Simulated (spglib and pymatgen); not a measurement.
An unreduced description of a crystal follows.

```
K2PtO6
1.0
    1.02849     4.70477    -0.69265
   -4.47370     1.70300     0.87072
   -3.03008     1.47380     5.51139
K O Pt
2 6 1
Direct
  0.23835   0.35066   0.93864
  0.53866   0.95129   0.63833
  0.96761   0.96007   0.88218
  0.29481   0.63287   0.38568
  0.98571   0.16557   0.36758
  0.80941   0.34187   0.69478
  0.48221   0.66907   0.19128
  0.79131   0.13637   0.20938
  0.88851   0.65097   0.28848
```

### Question
Reduce this cell to its standard setting and name the space group.

### Answer
Trigonal, point group -3, Pearson symbol hR9; the primitive cell holds 9 atoms. Sites, in one of the equivalent choices of origin:

Space group R-3, hexagonal axes (No. 148); a = 6.460 Å, b = 6.460 Å, c = 9.374 Å, α = 90.00°, β = 90.00°, γ = 120.00°

```csv
atom,site,symmetry,x,y,z
K,6c,3.,0.0000,0.0000,0.3498
Pt,3a,-3.,0.0000,0.0000,0.0000
O,18f,1,0.2769,0.2266,0.1294
```

The structure is the DFT-relaxed one (GGA, GGA+U or r2SCAN) of Materials Project entry mp-1080119. By spglib and pymatgen, symprec 0.01 Å.
